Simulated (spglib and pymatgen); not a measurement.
```cif
data_Ru2Sb6Zr10
_chemical_formula_sum 'Zr10 Sb6 Ru2'
_space_group_name_H-M_alt 'P63/mcm'
_space_group_IT_number 193
_space_group_name_Hall '-P 6c 2'
_cell_length_a 8.73190
_cell_length_b 8.73190
_cell_length_c 5.89962
_cell_angle_alpha 90.000
_cell_angle_beta 90.000
_cell_angle_gamma 120.000
loop_
_atom_site_label
_atom_site_type_symbol
_atom_site_symmetry_multiplicity
_atom_site_Wyckoff_symbol
_atom_site_fract_x
_atom_site_fract_y
_atom_site_fract_z
_atom_site_occupancy
Zr1 Zr 4 d 0.33333 0.66667 0.00000 1
Zr2 Zr 6 g 0.25590 0.25590 0.75000 1
Sb1 Sb 6 g 0.39364 0.39364 0.25000 1
Ru1 Ru 2 b 0.00000 0.00000 0.00000 1
```

### Question
Which lines does a powder of this crystal give with Ag Kα radiation (λ = 0.560885 Å)?

### Answer
Simulated powder pattern, Ag Kα, λ = 0.560885 Å (kinematic, ideal powder, no thermal factors, no anomalous dispersion; the 30 strongest lines at most, above 1 %, up to 2θ = 30°):

```csv
2θ (°),d (Å),I/Imax (%),hkl
8.51,3.781,4.6,(2 0 -2 0)
9.17,3.509,4.7,(1 1 -2 1)
10.91,2.950,11,(0002)
12.52,2.572,82,(2 1 -3 1)
12.78,2.521,70,(3 0 -3 0)
13.18,2.444,100,(1 1 -2 2)
15.70,2.053,5.2,(2 1 -3 2)
15.75,2.047,4.8,(2 2 -4 1)
16.32,1.976,24,(3 1 -4 1)
18.39,1.755,25,(2 2 -4 2)
19.40,1.664,9.6,(3 2 -5 1)
19.57,1.650,8.3,(4 1 -5 0)
19.94,1.620,23,(2 1 -3 3)
21.37,1.512,7.7,(5 0 -5 0)
21.92,1.475,11,(0004)
22.46,1.440,13,(4 1 -5 2)
22.55,1.435,9.3,(3 1 -4 3)
22.90,1.413,5.8,(3 3 -6 1)
23.30,1.389,11,(4 2 -6 1)
24.05,1.346,9.9,(5 0 -5 2)
24.47,1.324,6.8,(5 1 -6 1)
24.82,1.305,6.0,(3 3 -6 2)
24.90,1.301,4.5,(3 2 -5 3)
25.19,1.286,6.8,(4 2 -6 2)
25.45,1.273,19,(3 0 -3 4)
26.78,1.211,5.2,(5 2 -7 0)
28.01,1.159,6.2,(6 0 -6 2)
28.08,1.156,6.1,(4 2 -6 3)
29.55,1.100,4.6,(4 1 -5 4)
29.80,1.091,6.5,(2 1 -3 5)
```

Coordinates from mp-1190262 of the Materials Project (computed, not measured). (spglib and pymatgen; tolerance 0.01 Å.)
